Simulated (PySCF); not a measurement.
One ligand Y is varied and pulled off as a radical: Zn(NH2)1–Y. All species are isolated molecules in the gas phase. One relaxed conformer stands for each flexible species; it need not be the lowest. Multiplicities are imposed; where one is given, others were not computed. Strings in code marks are SMILES.

The HOMO–LUMO gap from two functionals at the same geometries (TPSS-D3(BJ)/def2-SVP), both in PySCF: PBE-D3(BJ)/def2-TZVP and B3LYP-D3(BJ)/def2-TZVP. B3LYP has the VWN-RPA correlation part, as in Gaussian. 

```
species                     PBE-D3(BJ)/def2-TZVP (eV)  B3LYP-D3(BJ)/def2-TZVP (eV)
--------------------------  -------------------------  ---------------------------
Y = Cl ([Zn(NH2)(Cl)])                           4.26                         5.90
Y = F ([Zn(NH2)(F)])                             4.29                         5.96
Y = OH ([Zn(NH2)(OH)])                           4.23                         5.84
Y = CH3 ([Zn(NH2)(CH3)])                         4.55                         6.08
Y = OCH3 ([Zn(NH2)(OCH3)])                       4.18                         5.86
Y = SH ([Zn(NH2)(SH)])                           4.35                         5.94
```

Over these rows, drawn at random from the members with no instability flagged (it was tested for open shells, ions and some series alone), PBE minus B3LYP-D3(BJ): mean -1.62 eV, from -1.68 eV to -1.53 eV.
